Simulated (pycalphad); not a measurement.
All values are pycalphad results on the COST 507 light-alloy database (1999) (1 atm), not direct measurements. The data set is of 1999 and partly superseded. Phase fractions are per mole of atoms.

Problem. Give the equilibrium state of Mg-0.24Al-1.43Mn (at.%) at 650 K.

Solution. HCP_A3, fraction 0.984, with <0.01 Al, 0.09 Mn at.%; CUB_A13, fraction 0.016, with 15.1 Al, 84.9 Mn at.%.

Problem. Give the equilibrium state of Mg-0.24Al-1.43Mn (at.%) at 950 K.

Solution. LIQUID, fraction 0.991, with 0.10 Al, 0.69 Mn at.%; CUB_A13, fraction 0.009, with 16.0 Al, 83.9 Mn at.%.

HCP_A3 is hcp; CUB_A13 is β-Mn.
